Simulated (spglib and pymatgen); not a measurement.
**AgAuO2 structure problem**

Data:

```
CELL_PARAMETERS angstrom
      5.61159     0.00000     0.00000
      0.00000     3.87882     0.00000
     -1.32668     0.00000     5.31629
ATOMIC_POSITIONS crystal
  Ag 0.50000 0.50000 0.00000
  Ag 0.50000 0.00000 0.50000
  Au 0.00000 0.50000 0.50000
  Au 0.00000 0.00000 0.00000
  O  0.20016 0.20575 0.77745
  O  0.79984 0.79425 0.22255
  O  0.79984 0.70575 0.72255
  O  0.20016 0.29425 0.27745
```

### Question
What is the symmetry of this crystal? Give space group, standard cell and sites.

### Answer
Monoclinic, point group 2/m, Pearson symbol mP8; the primitive cell holds 8 atoms. Sites, in one of the equivalent choices of origin:

Space group P2₁/c (No. 14); a = 5.6116 Å, b = 3.8788 Å, c = 5.4793 Å, α = γ = 90.00°, β = 104.01°

```tsv
atom	site	symmetry	x	y	z
Ag	2d	-1	0.5000	0.0000	0.5000
Au	2a	-1	0.0000	0.0000	0.0000
O	4e	1	0.2002	0.2943	0.2774
```

Coordinates from mp-996983 of the Materials Project (computed, not measured). Analysis: spglib and pymatgen, 0.01 Å.
